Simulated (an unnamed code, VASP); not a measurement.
# Cross-check of W2SeS3 (2H-WSSe under 2H-WS2, AB) between VASP and the unnamed code, part 2 of 2

Aim: how closely do two programs agree when they are given the same cell, functional and k mesh? Of the first pair: The structure shown is the start of the unnamed-code relaxation below; VASP solves that cell, so the two are compared at the walk's first step.

VASP 6.6.1 and the unnamed code.

So far: Set-up; the unnamed code: relaxation, PBE with D3(BJ); VASP: single point, PBE with D3(BJ), start cell, pair 1.

## (4) Side by side

Known differences besides the potentials themselves: the unnamed code cuts the interaction across the vacuum, VASP repeats the sheet with a dipole correction (LDIPOL); the data sets hold 62 valence electrons in the unnamed code (on its default PAW (the set named soft_2) files) and 36 in VASP; the cutoff is 420 eV in the unnamed code and 520 eV in VASP. Total energies have different zeros and are not compared.

Forces (eV/Å; atoms numbered as in POSCAR):

```csv
atom,"unnamed code x, y, z","VASP x, y, z"
Se1,"0.000, 0.000, 2.580","0.000, 0.000, 2.641"
W2,"0.000, 0.000, -0.145","0.000, 0.000, -0.116"
W3,"0.000, 0.000, -0.021","0.000, 0.000, -0.020"
S4,"0.000, 0.000, -2.377","0.000, 0.000, -2.467"
S5,"0.000, 0.000, 2.770","0.000, 0.000, 2.858"
S6,"0.000, 0.000, -2.807","0.000, 0.000, -2.897"
```

The forces differ by 40 meV/Å r.m.s., which is 3.1 % of the r.m.s. force of 1.283 eV/Å (both taken over all components). Where the cell holds vacuum, a pressure given here is an average over it and none of the material.

## (5) What the set-up changes

Further runs change the set-up of one program: the unnamed code's method, potentials or start, or VASP's data sets, cutoff or form of LDA. The table gives that difference for each run.

```csv
run,r.m.s. force difference (meV/Å)
as above,40
"VASP with the data sets Se_sv_GW, W and S and a cutoff of 620 eV",42
```

## (6) the unnamed code: relaxation, PBE with D3(BJ)

This run makes the geometry at which the two programs are then compared.

The structure compared here is the end of the unnamed-code relaxation.

This is the run of step 2 again, met here at its other cell.

## (7) VASP: single point, PBE with D3(BJ), relaxed cell, pair 2

The same cell, functional, mesh and smearing now go to VASP, with its own data sets.

INCAR

```
SYSTEM = W2SeS3
PREC = Accurate
ENCUT = 520
EDIFF = 1E-06
NELM = 120
ISMEAR = -1
SIGMA = 0.05
LREAL = .FALSE.
ALGO = Normal
GGA = PE
IVDW = 12
NBANDS = 24
LASPH = .TRUE.
LORBIT = 11
LWAVE = .FALSE.
LCHARG = .FALSE.
ISIF = 2
LDIPOL = .TRUE.
IDIPOL = 3
DIPOL = 0.5 0.5 0.501
LVHAR = .TRUE.
GGA_COMPAT = .FALSE.
EFERMI = MIDGAP
NELMDL = -8
KPAR = 2
```

POSCAR

```
W2SeS3
1.0
    3.1887896747      0.0000000000      0.0000000000
   -1.5943948373      2.7615728656      0.0000000000
    0.0000000000      0.0000000000     51.1804330432
Se W S
1 2 3
Direct
    0.3333333333      0.6666666667      0.4090802258
    0.0000000000      0.0000000000      0.4428933952
    0.3333333333      0.6666666667      0.5602326180
    0.3333333333      0.6666666667      0.4731832026
    0.6666666667      0.3333333333      0.5296974964
    0.6666666667      0.3333333333      0.5908157551
```

KPOINTS

```
Automatic mesh
0
Gamma
12 12 1
0 0 0
```

The projector-augmented-wave data sets are Se, W and S (PBE family, release 64).

Run with:

```console
mpirun -np 2 vasp_std
```

Numbers of over 12 decimals in the logs are rounded to 6 here.

Output:

```text
[banner, memory and clock lines left out]
running    2 mpi-ranks, on    1 nodes
[...]
LDA part: xc-table for (Slater+PW92), standard interpolation
 [... a notice as in an earlier step ...]

 POSCAR, INCAR and KPOINTS ok, starting setup
[...]
entering main loop
       N       E                     dE             d eps       ncg     rms          rms(c)
DAV:   1     0.300229209020E+03    0.30023E+03   -0.12049E+04   936   0.109E+03
DAV:   2    -0.416323095624E+01   -0.30439E+03   -0.29110E+03  1464   0.209E+02
DAV:   3    -0.477508510893E+02   -0.43588E+02   -0.43363E+02  1152   0.941E+01
DAV:   4    -0.489248552361E+02   -0.11740E+01   -0.11672E+01  1248   0.194E+01
[...]
DAV:  27    -0.462876037585E+02   -0.22404E-05   -0.29683E-08   576   0.568E-04    0.245E-04
DAV:  28    -0.462876049510E+02   -0.11925E-05   -0.18103E-08   536   0.392E-04    0.135E-04
DAV:  29    -0.462876055702E+02   -0.61917E-06   -0.10736E-08   560   0.276E-04
   1 F= -.48556481E+02 E0= -.48556481E+02  d E =-.393838E-06
```

From OUTCAR (step 7):

```text
 Edisp (eV)   -2.26888

  Total      -0.44864    -0.44864    -0.39287    -0.00000     0.00000     0.00000
  in kB      -1.59485    -1.59485    -1.39660    -0.00000     0.00000     0.00000
  external pressure =       -1.53 kB  Pullay stress =        0.00 kB

 POSITION                                       TOTAL-FORCE (eV/Angst)
 -----------------------------------------------------------------------------------
     -0.00000      1.84105     20.93690        -0.000000      0.000000      0.037529
      0.00000      0.00000     22.66748         0.000000      0.000000      0.018391
     -0.00000      1.84105     28.67295         0.000000      0.000000      0.002637
     -0.00000      1.84105     24.21772         0.000000      0.000000     -0.056941
      1.59439      0.92052     27.11015         0.000000      0.000000      0.064079
      1.59439      0.92052     30.23821         0.000000     -0.000000     -0.065695
 -----------------------------------------------------------------------------------
    total drift:                               -0.000000     -0.000000      0.000006

  FREE ENERGIE OF THE ION-ELECTRON SYSTEM (eV)
  ---------------------------------------------------
  free  energy   TOTEN  =       -48.5564813879 eV

  energy  without entropy=      -48.5564809941  energy(sigma->0) =      -48.55648119

[... 1 part as in an earlier step ...]

[... 2 further parts left out ...]
[key lines of the parts left out:]
E-fermi :  -1.6206
```

## (8) Differences

What differs besides the data sets and the points named for the pairs above, as far as they apply: the data sets hold 62 valence electrons in the unnamed code (on its default PAW (the set named soft_2) files) and 36 in VASP. Total energies have different zeros and are not compared.

Both answers:

```csv
quantity,unnamed code,VASP,difference
gap on the k mesh (eV),1.173,1.190,-0.017
```

Forces (eV/Å; atoms numbered as in POSCAR):

```csv
atom,"unnamed code x, y, z","VASP x, y, z"
Se1,"0.000, 0.000, 0.001","0.000, 0.000, 0.038"
W2,"0.000, 0.000, -0.001","0.000, 0.000, 0.018"
W3,"0.000, 0.000, 0.001","0.000, 0.000, 0.003"
S4,"0.000, 0.000, -0.001","0.000, 0.000, -0.057"
S5,"0.000, 0.000, 0.003","0.000, 0.000, 0.064"
S6,"0.000, 0.000, -0.003","0.000, 0.000, -0.066"
```

The forces differ by 26 meV/Å r.m.s., where the r.m.s. force is 0.001 eV/Å in the unnamed code and 0.027 eV/Å in VASP: the atoms lie near their places of rest in the unnamed code, so a percentage would say little (all taken over all components). A gap on the mesh is an upper bound, since the band edges may lie between its points; neither run holds spin-orbit coupling, which can move the band edges of a compound of W. Where the cell holds vacuum, a pressure given here is an average over it and none of the material.

## (9) What came out

| Item | Value |
| --- | --- |
| r.m.s. force difference (single point, PBE with D3(BJ), start cell, pair 1) | 3.1 % of the r.m.s. force |
| r.m.s. force difference (single point, PBE with D3(BJ), relaxed cell, pair 2) | 26 meV/Å |

What this shows: The r.m.s. force difference is 26 meV/Å (single point, PBE with D3(BJ), relaxed cell, pair 2), beyond the 12 meV/Å picked in this series as the mark of a large difference. The data sets hold unlike numbers of valence electrons (62 in the unnamed code and 36 in VASP), so part of the differences may come from the potentials. For single point, PBE with D3(BJ), start cell, pair 1, no further run moves any of the tabulated differences by more than a quarter of its size. What causes the difference of the single point, PBE with D3(BJ), relaxed cell, pair 2 pair stays open here. Such differences can come from data sets, numerical settings and the points named under the comparisons, not from the functional's error against experiment.

[Lines on the potential files, build, host, timing and source positions are cut from VASP's logs without a mark.]

[Logs are printed without paths, hosts, clocks, repeated set-up lines and the standing remarks that a program may print on its own settings, such as how far it seeks lower states.]

[Hosts, paths, dates, database ids (printed as entryN), source tags and the programs' standing remarks are cut or masked in the printed files.]

[VASP runs that did not converge can be left out without a line of their own.]
